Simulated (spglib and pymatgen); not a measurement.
# Nd4Se3O4: a form to analyse

```
CELL_PARAMETERS angstrom
      8.46631     0.00000     0.00000
      0.00000     2.00846     6.47856
      0.00000    -2.00846     6.47856
ATOMIC_POSITIONS crystal
  Nd 0.23758 0.68340 0.68340
  Nd 0.76242 0.68340 0.68340
  Nd 0.00000 0.00139 0.00139
  Nd 0.50000 0.01686 0.01686
  Se 0.35181 0.35512 0.35512
  Se 0.64819 0.35512 0.35512
  Se 0.00000 0.31457 0.31457
  O  0.75570 0.08811 0.08811
  O  0.24430 0.08811 0.08811
  O  0.00000 0.58892 0.58892
  O  0.50000 0.61482 0.61482
```

Task: Give it as an XYZ file.

Result: 
```xyz
11
Lattice="8.4663 0.0000 0.0000 0.0000 2.0085 6.4786 0.0000 -2.0085 6.4786" Properties=species:S:1:pos:R:3 pbc="T T T"
Nd     2.0114     0.0000     8.8549
Nd     6.4549     0.0000     8.8549
Nd     0.0000     0.0000     0.0180
Nd     4.2332     0.0000     0.2185
Se     2.9785     0.0000     4.6013
Se     5.4878     0.0000     4.6013
Se     0.0000     0.0000     4.0759
O      6.3980     0.0000     1.1417
O      2.0683     0.0000     1.1417
O      0.0000     0.0000     7.6307
O      4.2332     0.0000     7.9663
```

The structure is the DFT-relaxed one (GGA, GGA+U or r2SCAN) of Materials Project entry mp-553278. Analysis: spglib and pymatgen, 0.01 Å.
